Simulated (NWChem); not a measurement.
C$_{2}$H$_{4}$F$_{2}$Si; SMILES C=C[SiH](F)F

```xyz
9

Si    -0.0226     0.5109    -0.3952
F      1.4866     0.4953     0.1603
F     -0.8453     1.5790     0.4814
C     -0.7255    -1.1854    -0.1825
C      0.0031    -2.1837     0.3356
H     -0.0086     1.0039    -1.7897
H     -1.7521    -1.3894    -0.4907
H      1.0306    -2.0313     0.6587
H     -0.3921    -3.1903     0.4617
```
Atoms are numbered in this order, from 1.

Results from NWChem. Medium grid unless said otherwise, to which SCAN and Minnesota functionals are sensitive. Structure relaxed at the B3LYP/6-31G* (spherical d) level. Total energies of different functionals are on different scales.

| level | energy (Ha) | highest occupied level (eV) | orbital gap (eV) | dipole (D) |
|---|---|---|---|---|
| PBE/def2-TZVP | -567.5918 | -7.44 | 5.35 | 2.13 |
| B3LYP/def2-TZVP | -568.0701 | -8.33 | 7.02 | 2.23 |
| PW6B95/def2-TZVP | -568.6113 | -8.66 | 7.64 | 2.26 |
| PBE0/def2-TZVP | -567.6301 | -8.58 | 7.49 | 2.25 |
| TPSSh/def2-TZVP | -568.0570 | -7.88 | 6.39 | 2.17 |
| r2SCAN/def2-TZVP | -567.8875 | -7.66 | 5.78 | 2.18 |
